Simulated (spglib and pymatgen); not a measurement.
## LaCePd6 in P4/mmm

Space group P4/mmm (No. 123); a = b = 4.171 Å, c = 8.317 Å, α = β = γ = 90.00°

```tsv
atom	site	symmetry	x	y	z
La	1b	4/mmm	0.0000	0.0000	0.5000
Ce	1a	4/mmm	0.0000	0.0000	0.0000
Pd	1c	4/mmm	0.5000	0.5000	0.0000
Pd	1d	4/mmm	0.5000	0.5000	0.5000
Pd	4i	2mm.	0.0000	0.5000	0.2416
```

In a 2×2×2 supercell of the conventional cell, repeated periodically, the Pd atom at (0.5000, 0.5000, 0.5000) of the first cell is removed; no atom relaxes.

### Question
Give the symmetry of the changed crystal and its independent sites.

### Answer
Tetragonal, point group 4/mmm (order 16, from 16), Pearson symbol tP63. Sites in one of the equivalent settings:

Space group P4/mmm (No. 123); a = 8.3419 Å, b = 8.3419 Å, c = 16.6330 Å, α = 90.00°, β = 90.00°, γ = 90.00°

```json
[
 {"atom": "La", "site": "4j", "symmetry": "m.2m", "x": "0.2500", "y": "0.2500", "z": "0.0000"},
 {"atom": "La", "site": "4k", "symmetry": "m.2m", "x": "0.2500", "y": "0.2500", "z": "0.5000"},
 {"atom": "Ce", "site": "8r", "symmetry": "..m", "x": "0.2500", "y": "0.2500", "z": "0.2500"},
 {"atom": "Pd", "site": "2g", "symmetry": "4mm", "x": "0.0000", "y": "0.0000", "z": "0.2500"},
 {"atom": "Pd", "site": "4i", "symmetry": "2mm.", "x": "0.0000", "y": "0.5000", "z": "0.2500"},
 {"atom": "Pd", "site": "2h", "symmetry": "4mm", "x": "0.5000", "y": "0.5000", "z": "0.2500"},
 {"atom": "Pd", "site": "1b", "symmetry": "4/mmm", "x": "0.0000", "y": "0.0000", "z": "0.5000"},
 {"atom": "Pd", "site": "2f", "symmetry": "mmm.", "x": "0.0000", "y": "0.5000", "z": "0.0000"},
 {"atom": "Pd", "site": "2e", "symmetry": "mmm.", "x": "0.0000", "y": "0.5000", "z": "0.5000"},
 {"atom": "Pd", "site": "1c", "symmetry": "4/mmm", "x": "0.5000", "y": "0.5000", "z": "0.0000"},
 {"atom": "Pd", "site": "1d", "symmetry": "4/mmm", "x": "0.5000", "y": "0.5000", "z": "0.5000"},
 {"atom": "Pd", "site": "8s", "symmetry": ".m.", "x": "0.0000", "y": "0.2500", "z": "0.1292"},
 {"atom": "Pd", "site": "8s", "symmetry": ".m.", "x": "0.0000", "y": "0.2500", "z": "0.3708"},
 {"atom": "Pd", "site": "8t", "symmetry": ".m.", "x": "0.2500", "y": "0.5000", "z": "0.1292"},
 {"atom": "Pd", "site": "8t", "symmetry": ".m.", "x": "0.2500", "y": "0.5000", "z": "0.3708"}
]
```

The structure is the DFT-relaxed one (GGA, GGA+U or r2SCAN) of Materials Project entry mp-1222905. Analysis: spglib and pymatgen, 0.01 Å.
